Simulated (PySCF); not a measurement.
Gas-phase reaction: CrO₂Cl₂ + O ⇌ CrO₃ + 2 Cl

Computed with PySCF and rigid-rotor harmonic-oscillator thermochemistry at 1 bar. S°(298 K) at PBE0/def2-TZVP differs from the NASA 1993 table for CrO₃ (+11 J/mol/K); whether the harmonic model or the table's entry is off was not settled. † marks an energy on the PBE0/def2-TZVP geometry and frequencies; other levels use their own. MP2 freezes the core. 6-31G* has spherical d functions here. Open shells (unrestricted): O (multiplicity 3, electronic degeneracy 9), Cl (multiplicity 2, electronic degeneracy 6); the rest are closed-shell singlets. Spin-orbit splitting is ignored; it lowers the true energy and changes the entropy of O, Cl. B3LYP is the form with VWN-RPA correlation. MP2 isn't extrapolated to the basis-set limit; its ΔH°(298 K) is 268.2 kJ in def2-SVP and 275.8 kJ in def2-TZVPP. The harmonic model lacks anharmonicity and excited electronic states, which grow with temperature; levels with a mode under 35 cm⁻¹ are left out. Strong static correlation: CrO₃.

```tsv
level	ΔE electronic, kJ	ΔH°(298 K), kJ	ΔS°(298 K), J/K	ΔG°(1400 K), kJ
B3LYP/6-31G*	186	186	125	18
BLYP/def2-TZVP†	175	175	125	5
MP2/def2-SVP†	268	268	125	98
PBE/def2-SVP	196	197	122	32
PBE0/def2-TZVP	232	232	125	62
r2SCAN/def2-TZVP†	238	238	125	68
ωB97M-V/def2-TZVP†	226	226	125	56
```
ΔH° is lowest at BLYP/def2-TZVP† and highest at MP2/def2-SVP†. No reference value is set beside these.
